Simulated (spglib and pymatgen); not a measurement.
Space group I-4 (No. 82); a = b = 6.2264 Å, c = 11.9073 Å, α = β = γ = 90.00°

| atom | site | symmetry | x | y | z |
|---|---|---|---|---|---|
| Al | 2d | -4.. | 0.5000 | 0.0000 | 0.2500 |
| Al | 2b | -4.. | 0.0000 | 0.0000 | 0.5000 |
| Hg | 2a | -4.. | 0.0000 | 0.0000 | 0.0000 |
| Te | 8g | 1 | 0.2270 | 0.2423 | 0.3629 |

Q: Which reflections appear in the electron diffraction pattern down [211]?

A: one of each Friedel pair, out to 0.72 1/Å (kinematic intensities, thin crystal, no double diffraction; above 0.5 % of the strongest):

```json
[
 {"hkl": "0 1 -1", "g (1/Å)": "0.181", "d (Å)": "5.518", "I (%)": "1.9"},
 {"hkl": "0 2 -2", "g (1/Å)": "0.362", "d (Å)": "2.759", "I (%)": "14"},
 {"hkl": "2 -1 -3", "g (1/Å)": "0.439", "d (Å)": "2.280", "I (%)": "2.4"},
 {"hkl": "2 0 -4", "g (1/Å)": "0.465", "d (Å)": "2.152", "I (%)": "100"},
 {"hkl": "2 -2 -2", "g (1/Å)": "0.484", "d (Å)": "2.065", "I (%)": "1.1"},
 {"hkl": "2 1 -5", "g (1/Å)": "0.553", "d (Å)": "1.810", "I (%)": "2.5"},
 {"hkl": "2 -3 -1", "g (1/Å)": "0.585", "d (Å)": "1.709", "I (%)": "1.3"},
 {"hkl": "2 2 -6", "g (1/Å)": "0.678", "d (Å)": "1.474", "I (%)": "13"},
 {"hkl": "2 -4 0", "g (1/Å)": "0.718", "d (Å)": "1.392", "I (%)": "3.5"},
 {"hkl": "0 4 -4", "g (1/Å)": "0.725", "d (Å)": "1.379", "I (%)": "3.1"}
]
```

The structure is the DFT-relaxed one (GGA, GGA+U or r2SCAN) of Materials Project entry mp-7910. By spglib and pymatgen, symprec 0.01 Å.
